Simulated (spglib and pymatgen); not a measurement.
Y$_{6}$FeSb$_{2}$ structure problem

A powder of Y6FeSb2 is hexagonal.

Simulated powder pattern, Cu Kα1, λ = 1.54056 Å (kinematic, ideal powder, no thermal factors, no anomalous dispersion; the 18 strongest lines at most, above 1 %, up to 2θ = 90°):

```csv
2θ (°),I/Imax (%)
21.39,7.5
21.57,9.3
30.56,100
33.09,75
33.21,58
37.82,37
39.85,43
43.57,25
43.95,7.3
51.12,13
55.87,26
59.04,20
59.34,12
60.81,27
63.83,19
71.94,8.4
73.88,7.5
76.44,11
```

### Question
Index the lines and give the lattice centring and cell parameters.

### Answer
Centring P, a = b = 8.2340 Å, c = 4.1507 Å, α = β = 90.00°, γ = 120.00°. Lines: 21.39° (0001), 21.57° (1 1 -2 0), 30.56° (1 1 -2 1), 33.09° (2 0 -2 1), 33.21° (2 1 -3 0), 37.82° (3 0 -3 0), 39.85° (2 1 -3 1), 43.57° (0002), 43.95° (2 2 -4 0), 51.12° (3 1 -4 1), 55.87° (2 1 -3 2), 59.04° (3 0 -3 2), 59.34° (4 1 -5 0), 60.81° (3 2 -5 1), 63.83° (4 1 -5 1), 71.94° (1 1 -2 3), 73.88° (4 2 -6 1), 76.44° (4 1 -5 2). The structure behind the pattern has space group P-62m (No. 189); the lines alone need not fix it.

Structure: Materials Project mp-11202, relaxed with DFT. Analysis: spglib and pymatgen, 0.01 Å.
